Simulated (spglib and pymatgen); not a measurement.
Film: CdPbF6, R-3, hexagonal axes (No. 148), a = b = 5.2879 Å, c = 15.3358 Å, α = β = 90.00°, γ = 120.00°.

Substrate: CaF2, Fm-3m (No. 225), a = b = c = 5.5160 Å, α = β = γ = 90.00°; face (111).

### Question
Find a small coincidence cell for low-index faces of CdPbF6 on CaF2 (111), and its misfit.

### Answer
One answer among several that fit: lattice matching after Zur and McGill, cells up to 250 Å², about 3 % in length and 1 % in angle, strain as put on the film; geometry alone, chemistry at the interface ignored.

```
film face  film meshes  substrate meshes  area (Å²)  side 1 (Å)  side 2 (Å)  angle (°)  strain 1 (%)  strain 2 (%)
---------  -----------  ----------------  ---------  ----------  ----------  ---------  ------------  ------------
(001)                4                 7       92.2       10.32       10.32       60.0          -2.4          -2.4
(100)             none                 –          –           –           –          –             –             –
(110)             none                 –          –           –           –          –             –             –
(012)                6                14      184.5       10.32       17.87       90.0          -2.4          +0.1
```

CaF2: Structure: Materials Project mp-2741, relaxed with DFT.

Structure: Materials Project mp-37216, relaxed with DFT. Worked out with spglib and pymatgen to 0.01 Å.
